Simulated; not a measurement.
Vertical ionisation energy (eV) of eight boron compounds: PBE beside PBE0, computed with an electronic-structure code for isolated molecules in the bases named; differences from unrounded values. The eight are the first of their class met in an unordered collection, after screening for sound electronic states; none was chosen by its value. Functionals give these values as differences of separate SCF runs (ΔSCF), EOM-CCSD as a root; each molecule has one DFT geometry for both levels.

| molecule | basis | PBE0 | PBE | difference |
|---|---|---|---|---|
| C₂H₃BF₂O, SMILES C(/B(F)O)=C\F | def2-TZVPD | 10.51 | 10.35 | -0.16 |
| C₂H₃BF₂O, SMILES FB1[C@@H](CO1)F | def2-TZVPD | 11.25 | 10.75 | -0.51 |
| C2H4BFO2, SMILES C1B(F)OCO1 | def2-TZVPD | 10.20 | ? | ? |
| C₂H₇BN₂O, SMILES C/C=N/B(N)O | def2-SVPD | 9.05 | ? | ? |
| C2H7BO3, SMILES COB(O)CO | def2-SVPD | 10.17 | 9.58 | -0.59 |
| C3H5BO2, SMILES OB1C=COC1 | def2-TZVPD | 8.96 | 8.87 | -0.09 |
| C2H3BF2O, SMILES CC(=O)B(F)F | def2-TZVPD | 9.93 | ? | ? |
| BH3OSe2, SMILES OB([SeH])[SeH] | def2-SVPD | 8.97 | 8.71 | -0.26 |

### Question
Fill in the missing entries. (An estimate is asked for; the answer gives what the named calculation found.)

### Answer

- C₂H₇BN₂O, SMILES C/C=N/B(N)O, PBE: 8.77
- C₂H₇BN₂O, SMILES C/C=N/B(N)O, difference: -0.28
- C2H4BFO2, SMILES C1B(F)OCO1, PBE: 9.84
- C2H4BFO2, SMILES C1B(F)OCO1, difference: -0.36
- C2H3BF2O, SMILES CC(=O)B(F)F, PBE: 9.72
- C2H3BF2O, SMILES CC(=O)B(F)F, difference: -0.22

PBE lies below PBE0 in 8 and above it in 0 of the eight; the mean signed difference is -0.31 and the largest -0.59 eV.
